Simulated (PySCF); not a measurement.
Gas-phase reaction: 2 H3SiGeH3 + GeH2 = 3 GeH3 + Si2H5

Method: PySCF energies plus ideal-gas RRHO corrections (1 bar). † marks an energy on the PBE0/def2-TZVP geometry and frequencies. MP2 and CCSD(T) freeze the core. Open shells (unrestricted): GeH3 (multiplicity 2), Si2H5 (multiplicity 2); the rest are closed-shell singlets. B3LYP is the form with VWN-RPA correlation. Ge: all electrons, no relativistic terms. GeH2, GeH3, Si2H5: computed as isolated molecules; such fragments, hydroxides, amides, oligomers or adducts are transient or little studied in the gas. MP2 isn't extrapolated to the basis-set limit; its ΔH°(298 K) is 371.5 kJ in def2-SVP and 402.2 kJ in def2-TZVPP. CCSD(T) isn't extrapolated to the basis-set limit; its ΔH°(298 K) is 381.4 kJ in def2-SVP and 406.7 kJ in def2-TZVPP. The harmonic model lacks anharmonicity and excited electronic states, which grow with temperature; levels with a mode under 35 cm⁻¹ are left out. Internal rotation in H3SiGeH3, Si2H5 is treated as a harmonic vibration of one conformer, which makes the entropy rough.

ΔH° and ΔS° at 298 K: B3LYP/def2-TZVP† 396 kJ, 175 J/K; CCSD(T)/def2-TZVPP† 407 kJ, 175 J/K; HF/def2-TZVP† 266 kJ, 175 J/K; MP2/def2-SVP† 372 kJ, 175 J/K.

Q: With the heat capacities included, give log10 K (1 bar) at 500, 800, 1000, 1400, 2500 K from B3LYP/def2-TZVP†, CCSD(T)/def2-TZVPP†, HF/def2-TZVP†, MP2/def2-SVP†.

A: 
```json
[
 {"T (K)": "500", "B3LYP/def2-TZVP†": "-32.3", "CCSD(T)/def2-TZVPP†": "-33.3", "HF/def2-TZVP†": "-18.6", "MP2/def2-SVP†": "-29.7"},
 {"T (K)": "800", "B3LYP/def2-TZVP†": "-16.8", "CCSD(T)/def2-TZVPP†": "-17.5", "HF/def2-TZVP†": "-8.3", "MP2/def2-SVP†": "-15.2"},
 {"T (K)": "1000", "B3LYP/def2-TZVP†": "-11.7", "CCSD(T)/def2-TZVPP†": "-12.3", "HF/def2-TZVP†": "-4.9", "MP2/def2-SVP†": "-10.4"},
 {"T (K)": "1400", "B3LYP/def2-TZVP†": "-5.9", "CCSD(T)/def2-TZVPP†": "-6.3", "HF/def2-TZVP†": "-1.1", "MP2/def2-SVP†": "-5.0"},
 {"T (K)": "2500", "B3LYP/def2-TZVP†": "0.2", "CCSD(T)/def2-TZVPP†": "0.0", "HF/def2-TZVP†": "3.0", "MP2/def2-SVP†": "0.8"}
]
```
